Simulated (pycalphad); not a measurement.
CALPHAD calculation (pycalphad, COST 507 light-alloy database (1999)), 1 atm. The database dates from 1999; later assessments differ in places, in temperatures and in the compounds included. Diffusion is slow at the low end, where real alloys seldom reach equilibrium.

Molar enthalpy of Mn-71.9Ti (at.%) in equilibrium (SER reference):

```tsv
T (°C)	H (kJ/mol)	phases
1877	76.46	liquid
1802	72.95	liquid
1727	69.44	liquid
1652	65.93	liquid
1577	62.43	liquid
1502	58.97	liquid
1427	55.55	liquid
1352	52.21	liquid
1277	47.80	liquid + bcc
1202	38.75	bcc + liquid
1127	34.82	bcc
1052	32.12	bcc + BETA_TIMN
977	29.45	bcc + BETA_TIMN
902	26.74	bcc + ALPHA_TIMN
827	24.13	bcc + ALPHA_TIMN
752	21.58	bcc + ALPHA_TIMN
677	19.08	bcc + ALPHA_TIMN
602	16.64	bcc + ALPHA_TIMN
527	11.45	ALPHA_TIMN + hcp
452	9.05	ALPHA_TIMN + hcp
377	6.71	ALPHA_TIMN + hcp
302	4.45	ALPHA_TIMN + hcp
227	2.27	ALPHA_TIMN + hcp
```

Cooling from 1352 °C to 1127 °C, across the freezing range, releases 17.4 kJ/mol, or 349 J/g. The slope is 45 J/(mol K) in the liquid and 36 J/(mol K) just below the solidus, where it includes any heat of precipitation. Liquidus 1295 °C, solidus 1191 °C. Changes were sought between steps of 75 K, so a narrower field can be missed.

Database names, with the compositions (at.%) that they take in these runs: BETA_TIMN: Mn 52 Ti 48; ALPHA_TIMN: Mn 50 Ti 50.
